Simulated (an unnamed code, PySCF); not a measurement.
Gas-phase reaction in SMILES: CC(C)C=O + H+ -> CC(C)C=[OH+]
Geometries: B3LYP-D3(BJ)/def2-TZVP minima from the unnamed code, one conformer each, not searched for the lowest. Frequencies are from the unnamed code or PySCF.

Property: proton affinity (0 K, with B3LYP-D3(BJ) harmonic zero-point energies), positive where the reaction releases energy, in kJ/mol. Cores are frozen in the correlated levels unless marked. Spin-orbit coupling is left out. Non-relativistic. CBS(X,Y): correlation extrapolated as X^-3; Hartree-Fock from the larger set. [CCSD(T)-MP2]/basis is that difference in the basis named.

```csv
level,program,proton affinity (kJ/mol)
SVWN5/def2-TZVPD,unnamed code,772.6
r2SCAN-D4/def2-TZVPD,unnamed code + dftd4,___
wB97M-V/def2-TZVPD,unnamed code,781.7
RPA@PBE/cc-pVTZ,unnamed code,___
CCSD/STO-3G,unnamed code,951.5
"RI-MP2/CBS(cc-pVTZ,cc-pVQZ)+[CCSD(T)-MP2]/cc-pVTZ",unnamed code,786.5
```

### Question
Complete the blanks.

### Answer

- r2SCAN-D4/def2-TZVPD, proton affinity (kJ/mol): 797.3
- RPA@PBE/cc-pVTZ, proton affinity (kJ/mol): 805.6
